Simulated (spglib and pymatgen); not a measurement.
A powder of GdIn₅Rh is tetragonal.

Simulated powder pattern, Co Kα, λ = 1.79026 Å (kinematic, ideal powder, no thermal factors, no anomalous dispersion; the 18 strongest lines at most, above 1 %, up to 2θ = 90°):

```
2θ (°)  I/Imax (%)
------  ----------
22.22          9.7
26.23          3.2
34.63           31
35.81          5.9
42.12           14
42.55          100
45.33           53
53.62          4.5
57.26          4.7
59.07          2.9
63.60           17
66.04           17
66.90          3.2
75.89          8.2
76.77          6.6
81.50          8.6
81.79           31
82.30           11
```

Task: Assign Miller indices and find the cell.

Result: Centring P, a = b = 4.6459 Å, c = 7.4723 Å, α = β = γ = 90.00°. Lines: 22.22° (100), 26.23° (101), 34.63° (111), 35.81° (102), 42.12° (003), 42.55° (112), 45.33° (200), 53.62° (113), 57.26° (004), 59.07° (212), 63.60° (203), 66.04° (220), 66.90° (114), 75.89° (204), 76.77° (311), 81.50° (223), 81.79° (312), 82.30° (115). The structure behind the pattern has space group P4/mmm (No. 123); the lines alone need not fix it.

Structure: Materials Project mp-1206181, relaxed with DFT. Analysis: spglib and pymatgen, 0.01 Å.
